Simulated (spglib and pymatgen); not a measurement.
Fe3P: a form to analyse

Here is the system:

```
Fe3P
1.0
   -4.54962     4.54962     2.19466
    4.54962    -4.54962     2.19466
    4.54962     4.54962    -2.19466
Fe P
12 4
Direct
  0.47121   0.85968   0.33471
  0.86350   0.52879   0.38847
  0.52497   0.13650   0.66529
  0.14032   0.47503   0.61153
  0.04371   0.43158   0.95395
  0.91024   0.95629   0.38787
  0.47763   0.08976   0.04605
  0.56842   0.52237   0.61213
  0.84206   0.65711   0.02149
  0.17943   0.15794   0.81505
  0.63562   0.82057   0.97851
  0.34289   0.36438   0.18495
  0.03919   0.70291   0.74866
  0.70947   0.96081   0.66372
  0.95425   0.29053   0.25134
  0.29709   0.04575   0.33628
```

Find the space group, the conventional cell and the occupied Wyckoff positions.

Tetragonal, point group -4, Pearson symbol tI32; the primitive cell holds 16 atoms. Sites, in one of the equivalent choices of origin:

Space group I-4 (No. 82); a = 9.0992 Å, b = 9.0992 Å, c = 4.3893 Å, α = 90.00°, β = 90.00°, γ = 90.00°

| atom | site | symmetry | x | y | z |
|---|---|---|---|---|---|
| Fe | 8g | 1 | 0.1384 | 0.4731 | 0.0019 |
| Fe | 8g | 1 | 0.3291 | 0.2830 | 0.2393 |
| Fe | 8g | 1 | 0.0817 | 0.1032 | 0.2612 |
| P | 8g | 1 | 0.2938 | 0.0425 | 0.0033 |

Structure: Materials Project mp-18708, relaxed with DFT. Worked out with spglib and pymatgen to 0.01 Å.
